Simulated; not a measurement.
A user runs the unnamed code on Zr3Ir (Fm-3m, 4 atoms in the cell) and asks whether the run is sound. The aim is a self-consistent single point with DFT, PBE, plane waves, default PAW files.

This input was run:

Input for a build of the unnamed code from before 0.2:
```yaml
crystal:
  lattice:
    - [0.000000, 3.751483, 3.751483]
    - [3.751483, 0.000000, 3.751483]
    - [3.751483, 3.751483, 0.000000]
  atoms:
    - { symbol: Ir, position: [0.000000, 0.000000, 0.000000] }
    - { symbol: Zr, position: [0.500000, 0.500000, 0.500000] }
    - { symbol: Zr, position: [0.250000, 0.250000, 0.250000] }
    - { symbol: Zr, position: [0.750000, 0.750000, 0.750000] }
basis:
  ecutwfc: 30
kpoints:
  mp_grid:
    grid: [8, 8, 8]
hamiltonian:
  xc: pbe
  pseudopotentials:
    kind: paw
scf:
  occupations:
    method: gaussian
    width: 0.2 eV
output:
  forces: true
  eigenvalues: true
  stress: true
```

The program printed (abridged):

```
WARN basis.ecutwfc = 30 eV is below the records' recommended cutoff, and the density's cutoff is lower with it unless basis.ecutrho_ratio is high enough to …
WARN dft: RAYON_NUM_THREADS=1 ignored (pool sized by the plan → 1); use --threads N
Pseudopotentials: kind: paw
Pseudopotential: Ir, paw, valence charge 17
Pseudopotential: Zr, paw, valence charge 12
Crystal: 4 atoms, lattice volume = 105.594 Å³
Basis set: ecut = 30 eV, 51 PW (Γ), exchange–correlation on 20×20×20 points (8 copies of the dense FFT grid, shifted against one another)
Bands: 32, of which v1, the nominal top of the filled ones, is band 27 counted from 1 (26 counted from 0)
Symmetry: 48 space group operations
Space group: Fm-3m (ITA 225), of the structure as read, at distance tolerance 4.7e-5 Å
k-points: 29 of 512
Initial density: superposition of atomic densities (neutral atoms: chi_scale 0, normalization atom), corrected by the library's trained network
Initial wavefunctions: pseudopotential atomic-orbital guess
Eigensolver: davidson
Functional: x = pbe(κ = 0.804, μ = 0.2195149727645171), c = pbe(β = 0.06672455060314922)
SCF iter   1: F=—  HF=-23543.067260 eV  |F-HF|=—  |Δ(HF+E_count)|=         —  Δρ=8.87e-1  dr2=1.10e3  ethr=1.77e-3  ⟨swp⟩=1.0  Hψ=1157  notcnv=0
all-band conjugate gradients solve this SCF's bands
preconditioner: auto → Kerker (q_TF=auto, 2.432 Å⁻¹)
SCF iter   2: F=—  HF=-23138.433625 eV  |F-HF|=—  |Δ(HF+E_count)|=    4.05e2  Δρ=6.35e-1  dr2=6.03e2  ethr=1.77e-3  ⟨swp⟩=1.3  Hψ=1261  notcnv=0
   [... lines left out ...]
SCF iter  11: F=-22635.435205 eV  HF=-22635.435205 eV  |F-HF|=4.54e-8  |Δ(HF+E_count)|=   2.92e-7  Δρ=3.88e-6  dr2=5.08e-8  ethr=1.89e-10  ⟨swp⟩=2.0  Hψ=2378  notcnv=0
the highest band holds 2.000e0 of 2 at k-index 0, k = (0.0000, 0.0000, 0.0000), over the threshold 1e-3 (scf.eigensolver.empty_state_threshold) — increase …
scf.n_bands, left out: 32 bands are too few, as the levels above may hold too much charge (the free energy left out is about 1.4e-120 eV a cell) …
SCF 1 converged in 11 iterations: F = -22635.435205 eV  dr2 = 5.08e-8
Free energy (F): -22635.435205 eV
Internal energy: -22635.395146 eV  (E = F + TS)
E sigma→0 (E₀):  -22635.415176 eV
Entropy (-TS):   -0.040059 eV (-10.015 meV/atom)
Fermi energy:    25.364126 eV
--- Forces (eV/Å), atoms counted from 1 ---
  atom   1  Ir    -0.00000000     0.00000000     0.00000000
   [... zero for the other atoms too ...]
--- Stress (GPa, compression-positive) ---
    -1761.294792       0.000000       0.000000
       -0.000000   -1761.294792      -0.000000
       -0.000000       0.000000   -1761.294792
  P = ⅓ Tr σ = -1761.2948 GPa (-17612.948 kbar)
  The stress holds no Pulay correction (an occupied level lies too near the plane-wave cutoff): it is that at fixed plane waves, as pw.x and ABINIT print it
```

Question: Is anything amiss in this input, and did it matter?

Answer: The run is not sound. The fault is this: a cutoff meant in Ry typed as a bare number, read as eV. A bare number is read in the key's own unit, and eV, Ry (13.6 eV) and Ha (27.2 eV) lie far apart, so the setting ends up far from the one that was meant. To fix it, convert the value to the unit that the key expects. The run converged in 11 iterations without an error; against the sound input the free energy goes up by 463 eV/atom and the pressure goes from -22.41 to -1761 GPa.

An input that runs soundly differs in these lines (not the only fix; some lines may just follow from the change or write a value another way):
```diff
-basis:
-  ecutwfc: 30
```

With that input, the run converged in 6 iterations: free energy E − TS (on the zero of these files) -24485.7898 eV; Fermi level (on the code's own zero) 11.78 eV; pressure -22.41 GPa (DFT, PBE, plane waves, default PAW files).

On the sound input: the starting cell was generated: these elements placed on a structure prototype, without a prior relaxation; it need not be a known phase or ordering of this composition. Spin-orbit coupling is off. Spin polarisation is off. With a pressure of about -22 GPa the cell is away from its equilibrium volume at this level. The unnamed code's pressure includes its estimate of the finite-basis (Pulay) stress.
